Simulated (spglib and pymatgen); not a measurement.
**K₂DyF₅ structure problem**

The cell below is in an arbitrary setting: basis, origin, orientation and order of atoms are not standard.

```cif
data_Dy4F20K8
_chemical_formula_sum 'Dy4 F20 K8'
_space_group_name_H-M_alt 'P 1'
_space_group_IT_number 1
_cell_length_a 9.74941
_cell_length_b 12.53910
_cell_length_c 10.70031
_cell_angle_alpha 31.421
_cell_angle_beta 90.000
_cell_angle_gamma 69.540
loop_
_space_group_symop_operation_xyz
  'x, y, z'
loop_
_atom_site_label
_atom_site_type_symbol
_atom_site_fract_x
_atom_site_fract_y
_atom_site_fract_z
_atom_site_occupancy
Dy1 Dy 0.54514 0.01623 0.75677 1
Dy2 Dy 0.04514 0.01623 0.26233 1
Dy3 Dy 0.54514 0.64707 0.62593 1
Dy4 Dy 0.04514 0.64707 0.13149 1
F1 F 0.54514 0.98049 0.28374 1
F2 F 0.32995 0.64774 0.70428 1
F3 F 0.76033 0.01556 0.83646 1
F4 F 0.04514 0.98049 0.80684 1
F5 F 0.54514 0.68281 0.08142 1
F6 F 0.82995 0.64774 0.05180 1
F7 F 0.26033 0.21736 0.48218 1
F8 F 0.04514 0.45061 0.49326 1
F9 F 0.26033 0.01556 0.18398 1
F10 F 0.04514 0.21269 0.23118 1
F11 F 0.54514 0.74322 0.72713 1
F12 F 0.82995 0.44594 0.75360 1
F13 F 0.54514 0.21269 0.39500 1
F14 F 0.54514 0.45061 0.65708 1
F15 F 0.04514 0.68281 0.60452 1
F16 F 0.32995 0.44594 0.40608 1
F17 F 0.04514 0.92008 0.16113 1
F18 F 0.76033 0.21736 0.13466 1
F19 F 0.04514 0.74322 0.83799 1
F20 F 0.54514 0.92008 0.05027 1
K1 K 0.79895 0.36478 0.58163 1
K2 K 0.79133 0.29852 0.30663 1
K3 K 0.29133 0.87240 0.07401 1
K4 K 0.29133 0.29852 0.14789 1
K5 K 0.29895 0.79090 0.81425 1
K6 K 0.79133 0.87240 0.23275 1
K7 K 0.79895 0.79090 0.65551 1
K8 K 0.29895 0.36478 0.74037 1
```

Task: Find the space group, the conventional cell and the occupied Wyckoff positions.

Result: Orthorhombic, point group mmm, Pearson symbol oP32; the primitive cell holds 32 atoms. Sites, in one of the equivalent choices of origin:

Space group Pnma (No. 62); a = 10.700 Å, b = 7.233 Å, c = 6.537 Å, α = 90.00°, β = 90.00°, γ = 90.00°

```
atom  site  symmetry       x       y       z
----  ----  --------  ------  ------  ------
K       8d         1  0.1706  0.0038  0.5369
Dy      4c       .m.  0.0028  0.2500  0.0654
F       4c       .m.  0.3054  0.2500  0.3384
F       4c       .m.  0.1681  0.2500  0.8690
F       4c       .m.  0.0115  0.2500  0.3988
F       8d         1  0.0762  0.5348  0.1491
```

The structure is the DFT-relaxed one (GGA, GGA+U or r2SCAN) of Materials Project entry mp-1212010. (spglib and pymatgen; tolerance 0.01 Å.)
